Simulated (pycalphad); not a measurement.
**Phase fractions of Ta-0.709Al (wt.%)**

All values are pycalphad results on the COST 507 light-alloy database (1999) (1 atm), not direct measurements. No gas phase is included, though pure Al would boil below 3050 K. The data set is of 1999 and partly superseded. Phase fractions are per mole of atoms. Diffusion is slow at the low end, where real alloys seldom reach equilibrium.

| T (K) | BCC_A2 | LIQUID | SIGMA |
|---|---|---|---|
| 3050 | 0.738 | 0.262 | - |
| 2950 | 0.850 | 0.150 | - |
| 2850 | 0.916 | 0.084 | - |
| 2750 | 0.966 | 0.034 | - |
| 2650 | 1.000 | - | - |
| 1550 | 0.994 | - | 0.006 |
| 1450 | 0.964 | - | 0.036 |
| 1350 | 0.937 | - | 0.063 |
| 1250 | 0.915 | - | 0.085 |
| 1150 | 0.895 | - | 0.105 |
| 1050 | 0.878 | - | 0.122 |
| 950 | 0.864 | - | 0.136 |
| 850 | 0.853 | - | 0.147 |
| 750 | 0.844 | - | 0.156 |
| 650 | 0.837 | - | 0.163 |
| 550 | 0.832 | - | 0.168 |

Database names, with the compositions (at.%) that they take in these runs: SIGMA: Ta 73 Al 27. BCC_A2 is bcc.
